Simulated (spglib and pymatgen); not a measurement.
# Ti₃O₅: one structure

Space group C2/m (No. 12); a = 9.7263 Å, b = 3.8370 Å, c = 9.3143 Å, α = γ = 90.00°, β = 91.16°

```json
[
 {"atom": "Ti", "site": "4i", "symmetry": "m", "x": "0.0563", "y": "0.0000", "z": "0.3609"},
 {"atom": "Ti", "site": "4i", "symmetry": "m", "x": "0.1306", "y": "0.0000", "z": "0.0445"},
 {"atom": "Ti", "site": "4i", "symmetry": "m", "x": "0.2208", "y": "0.0000", "z": "0.7368"},
 {"atom": "O", "site": "4i", "symmetry": "m", "x": "0.0874", "y": "0.5000", "z": "0.3405"},
 {"atom": "O", "site": "4i", "symmetry": "m", "x": "0.1736", "y": "0.5000", "z": "0.0551"},
 {"atom": "O", "site": "4i", "symmetry": "m", "x": "0.1293", "y": "0.0000", "z": "0.5574"},
 {"atom": "O", "site": "4i", "symmetry": "m", "x": "0.2418", "y": "0.0000", "z": "0.2436"},
 {"atom": "O", "site": "4i", "symmetry": "m", "x": "0.0430", "y": "0.0000", "z": "0.8465"}
]
```

### Question
Compute the powder pattern for Cu Kα1 radiation (λ = 1.54056 Å).

### Answer
Simulated powder pattern, Cu Kα1, λ = 1.54056 Å (kinematic, ideal powder, no thermal factors, no anomalous dispersion; the 30 strongest lines at most, above 1 %, up to 2θ = 90°):

| 2θ (°) | d (Å) | I/Imax (%) | hkl |
|---|---|---|---|
| 9.49 | 9.312 | 9.2 | (001) |
| 20.76 | 4.275 | 27 | (201) |
| 24.93 | 3.569 | 100 | (110) |
| 26.21 | 3.397 | 4.8 | (-2 0 2) |
| 26.66 | 3.341 | 7.4 | (-1 1 1) |
| 26.75 | 3.330 | 7.4 | (202) |
| 26.79 | 3.325 | 8.0 | (111) |
| 28.74 | 3.104 | 28 | (003) |
| 31.44 | 2.843 | 4.5 | (-1 1 2) |
| 33.92 | 2.641 | 13 | (-2 0 3) |
| 34.57 | 2.593 | 6.7 | (203) |
| 37.70 | 2.384 | 10 | (311) |
| 38.25 | 2.351 | 14 | (-1 1 3) |
| 38.43 | 2.341 | 14 | (401) |
| 41.52 | 2.173 | 54 | (-4 0 2) |
| 43.39 | 2.083 | 49 | (204) |
| 47.34 | 1.918 | 44 | (020) |
| 54.47 | 1.683 | 21 | (314) |
| 56.21 | 1.635 | 24 | (-5 1 2) |
| 56.33 | 1.632 | 7.2 | (023) |
| 59.51 | 1.552 | 4.9 | (-2 2 3)+(006) |
| 60.85 | 1.521 | 7.9 | (602) |
| 62.39 | 1.487 | 15 | (-2 0 6) |
| 62.55 | 1.484 | 6.3 | (421) |
| 64.77 | 1.438 | 23 | (-4 2 2) |
| 66.16 | 1.411 | 22 | (224) |
| 71.13 | 1.324 | 4.7 | (-3 1 6) |
| 75.97 | 1.252 | 11 | (712) |
| 80.52 | 1.192 | 6.0 | (622) |
| 81.89 | 1.175 | 12 | (-2 2 6) |

Structure: Materials Project mp-1147, relaxed with DFT. By spglib and pymatgen, symprec 0.01 Å.
